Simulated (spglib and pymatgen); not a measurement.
# NaVF4: a form to analyse

An unreduced description of a crystal follows.

```
NaVF4
1.0
    2.52617     9.00058    -1.09427
    0.81281    -2.31076    -7.10124
   -2.46991     7.30900    -1.11568
F Na V
16 4 4
Direct
  0.94079   0.16986   0.67020
  0.77132   0.03731   0.38848
  0.44079   0.29458   0.92364
  0.82490   0.27900   0.11721
  0.37076   0.86709   0.92360
  0.92124   0.36709   0.37312
  0.87076   0.59735   0.81030
  0.32490   0.18544   0.70841
  0.46710   0.77900   0.47501
  0.52068   0.53731   0.63912
  0.96710   0.68544   0.06621
  0.27132   0.42713   0.54430
  0.02068   0.92713   0.79494
  0.42124   0.09735   0.25982
  0.85121   0.79458   0.51322
  0.35121   0.66986   0.25978
  0.11191   0.09996   0.23337
  0.68009   0.86448   0.95005
  0.61191   0.36448   0.01823
  0.18009   0.59996   0.16519
  0.63668   0.28587   0.52278
  0.15532   0.67857   0.66064
  0.65532   0.78587   0.50414
  0.13668   0.17857   0.67928
```

Task: What is the symmetry of this crystal? Give space group, standard cell and sites.

Result: Monoclinic, point group 2/m, Pearson symbol mP24; the primitive cell holds 24 atoms. Sites, in one of the equivalent choices of origin:

Space group P2₁/c (No. 14); a = 7.7953 Å, b = 5.2747 Å, c = 7.5119 Å, α = γ = 90.00°, β = 100.80°

```
atom  site  symmetry       x       y       z
----  ----  --------  ------  ------  ------
Na      4e         1  0.3576  0.2159  0.1177
V       4e         1  0.1717  0.7407  0.3036
F       4e         1  0.1721  0.8753  0.0551
F       4e         1  0.0456  0.4289  0.2032
F       4e         1  0.6233  0.0448  0.1876
F       4e         1  0.3066  0.0252  0.3849
```

Structure: Materials Project mp-17999, relaxed with DFT. (spglib and pymatgen; tolerance 0.01 Å.)
